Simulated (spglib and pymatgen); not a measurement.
Simulated powder pattern, Cu Kα, λ = 1.54184 Å (kinematic, ideal powder, no thermal factors, no anomalous dispersion; the 14 strongest lines at most, above 1 %, up to 2θ = 90°):

```
2θ (°)  I/Imax (%)
------  ----------
21.44           31
24.96           16
30.51           22
31.28           55
34.22           18
36.61           44
39.81          100
40.11           38
44.26           12
45.11           31
59.43           15
61.93           24
72.68           17
84.65           13
```

**Question.** To which candidate does the pattern belong?
A) SrCdPt, Pnma (No. 62), a = 7.5515 Å, b = 4.4845 Å, c = 8.6426 Å, α = β = γ = 90.00°
B) Sr(Cd2Pt)2, P4₂/mnm (No. 136), a = b = 8.2873 Å, c = 4.4960 Å, α = β = γ = 90.00°
C) Sr(CdP)2, P-3m1 (No. 164), a = b = 4.3595 Å, c = 7.3115 Å, α = β = 90.00°, γ = 120.00°
D) SrGe3Pt, I4mm (No. 107), a = b = 4.5132 Å, c = 10.1216 Å, α = β = γ = 90.00°

**Answer.** B, Sr(Cd2Pt)2, P4₂/mnm (No. 136), a = b = 8.2873 Å, c = 4.4960 Å, α = β = γ = 90.00°

Other candidates: Sr(CdP)2, DFT-relaxed, Materials Project mp-8277; SrCdPt, DFT-relaxed, Materials Project mp-1102073; SrGe3Pt, DFT-relaxed, Materials Project mp-1068239.

The structure is the DFT-relaxed one (GGA, GGA+U or r2SCAN) of Materials Project entry mp-1104117. By spglib and pymatgen, symprec 0.01 Å.
